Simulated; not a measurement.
Input file for the program: R-PBE/def2-TZVPP on GeH4Se2 (SMILES [SeH][GeH2][SeH]), a point of a torsion scan.

Input for the program:
```yaml
crystal:
  periodic: [false, false, false]
  atoms:
    - {symbol: Se, position_ang: [-1.97687212, 0.74134153, -0.40521904]}
    - {symbol: Ge, position_ang: [-0.29803407, -0.87122123, -0.06384455]}
    - {symbol: Se, position_ang: [-1.00882506, -2.76968038, 1.10583785]}
    - {symbol: H, position_ang: [-1.25506204, 1.75917941, 0.31106210]}
    - {symbol: H, position_ang: [0.86538177, -0.18907285, 0.64518815]}
    - {symbol: H, position_ang: [0.23009046, -1.36529114, -1.39716080]}
    - {symbol: H, position_ang: [-1.83595576, -2.01937153, 2.01474752]}
basis:
  gaussian:
    orbitals: def2-TZVPP
hamiltonian:
  xc: {name: PBE}
scf: {lower_state_search: off}
```

Output:

```
WARN dft: RAYON_NUM_THREADS=1 ignored (pool sized by the plan → 1); use --threads N
Functional definition: PBE
these checks for a lower state are left out or cut short: stability, starts, cluster_reference, orbital_swaps, neighbouring_geometries, increment
integrals: 0.15 GiB planned
1368 factors; their error is unknown
mean field: 0.86 GiB planned
mean field evaluation 1: about -187254.4497 eV, gradient 3.0e1 eV
mean field evaluation 2: about -187254.7568 eV, gradient 3.3e1 eV
mean field evaluation 4: about -187255.7317 eV, gradient 1.7e0 eV
mean field evaluation 8: about -187255.7356 eV, gradient 9.9e-2 eV
mean field evaluation 16: about -187255.6687 eV, gradient 4.8e-5 eV
mean field -187255.66871548 eV, -6881.5188988428 hartree, gradient 6.6e-6 eV, S^2 0.000000; 0 other end points of the search recorded, 0 dependent functions left out
reference -187255.66875413 eV, -6881.5189002631 hartree; 52, 52 occupied and 148, 148 virtual orbitals, 1368 factors
Total energy: -187255.66875413 eV, -6881.5189002631 hartree
Checks for a lower state left out: stability, starts, cluster_reference, orbital_swaps, neighbouring_geometries, increment
```

The run converged.

Cost: very roughly 5 core-seconds.
